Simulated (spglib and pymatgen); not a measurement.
Space group P6₃ (No. 173); a = 10.916 Å, b = 10.916 Å, c = 6.126 Å, α = 90.00°, β = 90.00°, γ = 120.00°

```json
[
 {"atom": "La", "site": "6c", "symmetry": "1", "x": "0.3572", "y": "0.2326", "z": "0.2402"},
 {"atom": "Si", "site": "2b", "symmetry": "3..", "x": "0.3333", "y": "0.6667", "z": "0.3299"},
 {"atom": "Ag", "site": "2a", "symmetry": "3..", "x": "0.0000", "y": "0.0000", "z": "0.1938"},
 {"atom": "Se", "site": "6c", "symmetry": "1", "x": "0.1113", "y": "0.5881", "z": "0.4774"},
 {"atom": "Se", "site": "6c", "symmetry": "1", "x": "0.0925", "y": "0.2678", "z": "0.2262"},
 {"atom": "Se", "site": "2b", "symmetry": "3..", "x": "0.6667", "y": "0.3333", "z": "0.4589"}
]
```

Task: Generate every atomic position in the conventional cell.

Result: 24 atoms, in fractional coordinates:

```tsv
atom	x	y	z
La	0.1246	0.3572	0.7402
La	0.2326	0.8754	0.7402
La	0.3572	0.2326	0.2402
La	0.6428	0.7674	0.7402
La	0.7674	0.1246	0.2402
La	0.8754	0.6428	0.2402
Si	0.3333	0.6667	0.3299
Si	0.6667	0.3333	0.8299
Ag	0.0000	0.0000	0.1938
Ag	0.0000	0.0000	0.6938
Se	0.1113	0.5881	0.4774
Se	0.4119	0.5232	0.4774
Se	0.4768	0.8887	0.4774
Se	0.5232	0.1113	0.9774
Se	0.5881	0.4768	0.9774
Se	0.8887	0.4119	0.9774
Se	0.0925	0.2678	0.2262
Se	0.1753	0.9075	0.2262
Se	0.2678	0.1753	0.7262
Se	0.7322	0.8247	0.2262
Se	0.8247	0.0925	0.7262
Se	0.9075	0.7322	0.7262
Se	0.3333	0.6667	0.9589
Se	0.6667	0.3333	0.4589
```

The structure is the DFT-relaxed one (GGA, GGA+U or r2SCAN) of Materials Project entry mp-6485. Worked out with spglib and pymatgen to 0.01 Å.
